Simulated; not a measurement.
Consider the energy of configuration A over configuration B. The value is E(A) − E(B).

Cell A: a sheet of composition Al18RuH7N18 laid out as a (111) plane of AlN (zinc blende, F-43m), 44 atoms, hexagonal cell of 9.34 Å (75.6 Å²), symmetry P1 within 0.02 Å, 6.3 Å thick under 15 Å of vacuum, in-plane vectors held at the crystal's; planes from bottom to top: H7 | Al9N9 | Al2N9 | Al7 | Ru, its two faces unlike (dipole correction applied); added, foreign or displaced atoms, above the top plane and below the bottom plane and within the planes: NH bound through N to 3 Al at 1.91–1.92 Å; two times NH bound through N to 3 Al at 1.91 Å; N bound to 4 Al at 1.83–2.13 Å; NH bound through N to 3 Al at 1.91–1.93 Å; two times NH bound through N to 3 Al at 1.92–1.94 Å; NH bound through N to 3 Al at 1.90–1.92 Å and others; a model cell; partly filled levels (a metallic host or states in the gap) with PBE; spin state with PBE: net moment 1.0 μB a cell, k-point mesh 3×3×1.
```yaml
crystal:
  lattice:
    - [9.34049, 0.00000, 0.00000]
    - [-4.67025, 8.08911, 0.00000]
    - [0.00000, 0.00000, 21.66995]
  atoms:
    - { symbol: N, position: [0.99982, 0.99877, 0.41506] }
    - { symbol: Al, position: [0.11621, 0.22346, 0.44391] }
    - { symbol: N, position: [0.11790, 0.22235, 0.52937] }
    - { symbol: Al, position: [0.98677, 0.00471, 0.56408] }
    - { symbol: N, position: [0.00111, 0.33347, 0.41661] }
    - { symbol: Al, position: [0.11396, 0.55779, 0.44554] }
    - { symbol: N, position: [0.11443, 0.55897, 0.53142] }
    - { symbol: Al, position: [0.01575, 0.33577, 0.56527] }
    - { symbol: N, position: [0.99839, 0.66738, 0.41787] }
    - { symbol: Al, position: [0.10424, 0.88635, 0.45056] }
    - { symbol: N, position: [0.10039, 0.88670, 0.54053] }
    - { symbol: Al, position: [0.99706, 0.66065, 0.56628] }
    - { symbol: N, position: [0.32829, 0.99600, 0.43923] }
    - { symbol: Al, position: [0.44138, 0.22370, 0.44635] }
    - { symbol: N, position: [0.44025, 0.22816, 0.53818] }
    - { symbol: Al, position: [0.33291, 0.00011, 0.53735] }
    - { symbol: N, position: [0.32961, 0.32373, 0.40504] }
    - { symbol: Al, position: [0.44363, 0.55387, 0.42571] }
    - { symbol: N, position: [0.44355, 0.55405, 0.50792] }
    - { symbol: Al, position: [0.34640, 0.36263, 0.56418] }
    - { symbol: N, position: [0.32979, 0.67233, 0.40743] }
    - { symbol: Al, position: [0.44522, 0.88594, 0.44824] }
    - { symbol: N, position: [0.45413, 0.88931, 0.53690] }
    - { symbol: Al, position: [0.34651, 0.65547, 0.56274] }
    - { symbol: N, position: [0.66581, 0.00017, 0.41593] }
    - { symbol: Al, position: [0.77952, 0.22077, 0.44828] }
    - { symbol: N, position: [0.78623, 0.21988, 0.53738] }
    - { symbol: Al, position: [0.67959, 0.99075, 0.56652] }
    - { symbol: N, position: [0.66692, 0.33269, 0.43657] }
    - { symbol: Al, position: [0.77421, 0.55799, 0.44596] }
    - { symbol: N, position: [0.77976, 0.56625, 0.53443] }
    - { symbol: Al, position: [0.66873, 0.33630, 0.53686] }
    - { symbol: N, position: [0.67299, 0.66776, 0.40353] }
    - { symbol: Al, position: [0.77389, 0.88279, 0.44096] }
    - { symbol: N, position: [0.77499, 0.87875, 0.52578] }
    - { symbol: Al, position: [0.63672, 0.65317, 0.56259] }
    - { symbol: H, position: [0.01093, 0.99630, 0.36787] }
    - { symbol: H, position: [0.99607, 0.33304, 0.36914] }
    - { symbol: H, position: [0.00137, 0.67553, 0.37048] }
    - { symbol: H, position: [0.31879, 0.29127, 0.35922] }
    - { symbol: H, position: [0.31687, 0.69520, 0.36188] }
    - { symbol: H, position: [0.65909, 0.00670, 0.36871] }
    - { symbol: H, position: [0.70032, 0.67413, 0.35726] }
    - { symbol: Ru, position: [0.43393, 0.56108, 0.64745] }
```

Cell B: a sheet of composition Al18RuH7N18 laid out as a (111) plane of AlN (zinc blende, F-43m), 44 atoms, hexagonal cell of 9.34 Å (75.6 Å²), symmetry P1 within 0.02 Å, 6.3 Å thick under 15 Å of vacuum, in-plane vectors held at the crystal's; planes from bottom to top: H7 | Al9N9 × 2 | Ru, its two faces unlike (dipole correction applied); added, foreign or displaced atoms, above the top plane and below the bottom plane and within the planes: NH bound through N to 3 Al at 1.90–1.92 Å; two times NH bound through N to 3 Al at 1.91–1.94 Å; NH bound through N to 3 Al at 1.92–1.94 Å; N bound to 4 Al at 1.83–2.04 Å; two times NH bound through N to 3 Al at 1.90–1.95 Å; N bound to 3 Al at 1.83 Å and others; a model cell; spin state with PBE: net moment 1.0 μB a cell, k-point mesh 3×3×1.
```xyz
44
Lattice="9.3405 0.0000 0.0000 -4.6702 8.0891 0.0000 0.0000 0.0000 21.6044" Properties=species:S:1:pos:R:3 pbc="T T T"
N     -0.0048    -0.0431     9.0386
Al    -0.0042     1.7590     9.6992
N      0.0219     1.8106    11.5820
Al    -0.1768    -0.0271    12.2576
N     -1.5792     2.6589     9.0904
Al    -1.6400     4.4585     9.7487
N     -1.6187     4.4787    11.6422
Al    -1.6325     2.6098    12.2276
N     -3.0761     5.3842     8.8747
Al    -3.1883     7.0798     9.7779
N     -3.2333     7.1600    11.7223
Al    -3.4005     5.2718    12.2788
N      3.0782    -0.0871     9.5773
Al     3.1739     1.7868     9.5856
N      3.0882     1.8682    11.5712
Al     3.0666     0.0097    11.6177
N      1.5291     2.6282     8.9734
Al     1.5648     4.4547     9.5130
N      1.5609     4.5319    11.3636
Al     1.5979     2.8222    12.1645
N     -0.0592     5.3492     9.0625
Al     0.0078     7.1315     9.7696
N      0.0540     7.1476    11.7518
Al     0.0287     5.2834    12.1845
N      6.1792    -0.0573     9.0166
Al     6.0877     1.8046     9.5779
N      6.1465     1.8044    11.4796
Al     6.3361     0.0510    12.1730
N      4.6270     2.5734     8.7916
Al     4.6498     4.3585     9.2098
N      4.6714     4.5562    11.0070
Al     4.6212     2.9267    12.1271
N      3.0486     5.3698     8.7115
Al     3.0857     7.1072     9.5348
N      3.0677     7.1382    11.3864
Al     3.2458     5.3002    12.0805
H      0.1272    -0.0267     8.0187
H     -1.5720     2.7195     8.0625
H     -2.7908     5.5668     7.9031
H      1.5625     2.5615     7.9472
H     -0.1909     5.4573     8.0474
H      6.0145    -0.0304     8.0013
H      2.8983     5.4410     7.6966
Ru     4.4097     4.4426    14.0115
```

All numbers come from an electronic-structure code, plane waves with PAW, the program's default PAW set, cutoff 420 eV. The structures are at rest with PBE, within the held lattices. Neutral cells; Fermi-Dirac smearing of at most 0.05 eV in the solids, energies taken to zero width. Larger cells are relaxed from a start prepared with the learned potential CHGNet, on a coarser mesh till forces fall under 0.03 eV/Å, which some starts already meet. A dispersion term (D3(BJ), or D4 for r2SCAN) was computed beside these levels and is taken off wherever the name lacks it. Space groups of crystals are read within 0.01 Å. Static lattices, no vibrational contributions. Cells are local rest points, mostly with their start's symmetry. No Hubbard U is applied. No search over spin orders was made beyond those shown. Values are for these cell sizes.

Question: What value does PBE give?

Answer: -0.41 eV for A less B, so A lies lower.
